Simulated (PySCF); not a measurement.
Gas-phase reaction: 3 SiCl2 + 4 F → 2 SiCl3F + SiF2

Energies from PySCF, thermal terms from the rigid-rotor harmonic-oscillator model, ideal gas at 1 bar. † marks an energy on the PBE0/def2-TZVP geometry and frequencies; other levels use their own. CCSD(T) freezes the core. 6-31G* has spherical d functions here. Open shells (unrestricted): F (multiplicity 2, electronic degeneracy 6); the rest are closed-shell singlets. Spin-orbit splitting is ignored; it lowers the true energy and changes the entropy of F. B3LYP is the form with VWN-RPA correlation. CCSD(T) isn't extrapolated to the basis-set limit; its ΔH°(298 K) is -2027.6 kJ in def2-SVP and -2179.4 kJ in def2-TZVPP. The harmonic model lacks anharmonicity and excited electronic states, which grow with temperature; levels with a mode under 35 cm⁻¹ are left out.

ΔH° and ΔS° at 298 K: B3LYP/def2-TZVP† -2136 kJ, -568 J/K; CCSD(T)/def2-TZVPP† -2179 kJ, -568 J/K; HF/6-31G* -1654 kJ, -574 J/K.

**Question.** With the heat capacities included, give log10 K (1 bar) at 600, 800, 1400, 1600, 2000 K from B3LYP/def2-TZVP†, CCSD(T)/def2-TZVPP†, HF/6-31G*.

**Answer.** 
| T (K) | B3LYP/def2-TZVP† | CCSD(T)/def2-TZVPP† | HF/6-31G* |
|---|---|---|---|
| 600 | 156.2 | 160.0 | 113.8 |
| 800 | 109.6 | 112.5 | 77.8 |
| 1400 | 49.9 | 51.6 | 31.6 |
| 1600 | 40.0 | 41.4 | 23.9 |
| 2000 | 26.1 | 27.3 | 13.1 |
